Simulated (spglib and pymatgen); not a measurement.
```cif
data_Ag8Sc2
_chemical_formula_sum 'Sc2 Ag8'
_space_group_name_H-M_alt 'I4/m'
_space_group_IT_number 87
_space_group_name_Hall '-I 4'
_cell_length_a 6.60122
_cell_length_b 6.60122
_cell_length_c 4.08325
_cell_angle_alpha 90.000
_cell_angle_beta 90.000
_cell_angle_gamma 90.000
loop_
_atom_site_label
_atom_site_type_symbol
_atom_site_symmetry_multiplicity
_atom_site_Wyckoff_symbol
_atom_site_fract_x
_atom_site_fract_y
_atom_site_fract_z
_atom_site_occupancy
Sc1 Sc 2 a 0.00000 0.00000 0.00000 1
Ag1 Ag 8 h 0.19961 0.40037 0.00000 1
```

Problem. Which lines does a powder of this crystal give with Fe Kα radiation (λ = 1.93735 Å)?

Solution. Simulated powder pattern, Fe Kα, λ = 1.93735 Å (kinematic, ideal powder, no thermal factors, no anomalous dispersion; the 30 strongest lines at most, above 1 %, up to 2θ = 90°):

```tsv
2θ (°)	d (Å)	I/Imax (%)	hkl
23.95	4.668	5.4	(110)
32.39	3.473	5.1	(101)
34.13	3.301	2.2	(200)
47.77	2.392	100	(121)+(211)
55.30	2.087	32	(310)+(130)
56.65	2.042	15	(002)
60.01	1.937	1.0	(301)
70.88	1.671	1.2	(231)+(321)
82.03	1.476	11	(240)+(420)
83.16	1.460	20	(312)+(132)
```

Structure: Materials Project mp-30354, relaxed with DFT. Worked out with spglib and pymatgen to 0.01 Å.
